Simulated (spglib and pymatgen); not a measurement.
# ErCoGe2 structure problem

Space group Cmcm (No. 63); a = 4.102 Å, b = 16.466 Å, c = 4.163 Å, α = 90.00°, β = 90.00°, γ = 90.00°

```
atom  site  symmetry       x       y       z
----  ----  --------  ------  ------  ------
Er      4c       m2m  0.0000  0.1084  0.2500
Co      4c       m2m  0.0000  0.3189  0.2500
Ge      4c       m2m  0.0000  0.4554  0.2500
Ge      4c       m2m  0.0000  0.7486  0.2500
```

Problem. Compute the powder pattern for Ag Kα radiation (λ = 0.560885 Å).

Solution. Simulated powder pattern, Ag Kα, λ = 0.560885 Å (kinematic, ideal powder, no thermal factors, no anomalous dispersion; the 30 strongest lines at most, above 1 %, up to 2θ = 30°):

| 2θ (°) | d (Å) | I/Imax (%) | hkl |
|---|---|---|---|
| 8.66 | 3.715 | 9.9 | (021) |
| 9.79 | 3.286 | 5.3 | (130) |
| 11.00 | 2.927 | 3.4 | (041) |
| 11.19 | 2.877 | 22 | (111) |
| 11.73 | 2.744 | 6.9 | (060) |
| 12.49 | 2.579 | 100 | (131) |
| 12.54 | 2.568 | 37 | (150) |
| 14.06 | 2.291 | 30 | (061) |
| 14.74 | 2.186 | 5.8 | (151) |
| 15.49 | 2.081 | 29 | (002) |
| 15.72 | 2.051 | 28 | (200) |
| 17.49 | 1.845 | 13 | (081) |
| 17.97 | 1.795 | 3.6 | (221) |
| 19.32 | 1.671 | 15 | (190) |
| 19.47 | 1.658 | 3.7 | (062) |
| 19.66 | 1.643 | 3.6 | (260) |
| 19.98 | 1.617 | 21 | (152) |
| 20.84 | 1.551 | 3.6 | (191) |
| 21.15 | 1.528 | 19 | (261) |
| 22.14 | 1.461 | 21 | (202) |
| 23.60 | 1.372 | 10 | (281) |
| 24.30 | 1.332 | 12 | (1 11 1) |
| 24.86 | 1.303 | 16 | (192)+(0 12 1) |
| 25.12 | 1.289 | 3.5 | (262) |
| 25.35 | 1.278 | 14 | (133) |
| 25.64 | 1.264 | 13 | (331) |
| 25.66 | 1.263 | 4.8 | (350) |
| 26.18 | 1.238 | 4.9 | (063) |
| 27.59 | 1.176 | 4.5 | (0 14 0) |
| 29.67 | 1.095 | 3.9 | (390) |

The structure is the DFT-relaxed one (GGA, GGA+U or r2SCAN) of Materials Project entry mp-1080067. Worked out with spglib and pymatgen to 0.01 Å.
